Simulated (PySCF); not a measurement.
Gas-phase reaction: 4 SiHCl₂ + C + 3 CH₄ ⇌ 4 CH₃SiHCl₂

Method: PySCF energies (xtb for GFN2) plus ideal-gas RRHO corrections (1 bar). † marks an energy on the PBE0/def2-TZVP geometry and frequencies; other levels use their own. MP2 and CCSD(T) freeze the core. 6-31G* has spherical d functions here. Open shells (unrestricted): SiHCl₂ (multiplicity 2), C (multiplicity 3, electronic degeneracy 9); the rest are closed-shell singlets. GFN2 has no spin-polarisation term. Spin-orbit splitting is ignored; it lowers the true energy and changes the entropy of C. SiHCl₂: computed as isolated molecules; such fragments, hydroxides, amides, oligomers or adducts are transient or little studied in the gas. MP2 isn't extrapolated to the basis-set limit; its ΔH°(298 K) is -1444.3 kJ in def2-SVP and -1490.6 kJ in def2-TZVPP. CCSD(T) isn't extrapolated to the basis-set limit; its ΔH°(298 K) is -1389.5 kJ in def2-SVP and -1433.0 kJ in def2-TZVPP. The harmonic model lacks anharmonicity and excited electronic states, which grow with temperature; levels with a mode under 35 cm⁻¹ are left out. Internal rotation in CH₃SiHCl₂ is treated as a harmonic vibration of one conformer, which makes the entropy rough.

```tsv
level	ΔE electronic, kJ	ΔH°(298 K), kJ	ΔS°(298 K), J/K	ΔG°(1800 K), kJ
CCSD(T)/def2-SVP†	-1421	-1389	-585	-395
GFN2-xTB	-1546	-1520	-564	-563
HF/6-31G*	-1127	-1094	-592	-81
HF/def2-TZVP†	-1122	-1091	-585	-96
MP2/def2-TZVPP†	-1522	-1491	-585	-496
PBE/def2-SVP	-1462	-1430	-584	-438
PBE/def2-TZVP†	-1436	-1405	-585	-410
PBE0/def2-QZVP†	-1456	-1425	-585	-430
PBE0/def2-SVP†	-1481	-1450	-585	-455
PBE0/def2-TZVP	-1456	-1425	-585	-430
LDA/def2-TZVP†	-1658	-1626	-585	-632
```
ΔH° is lowest at LDA/def2-TZVP† and highest at HF/def2-TZVP†. No reference value is set beside these.
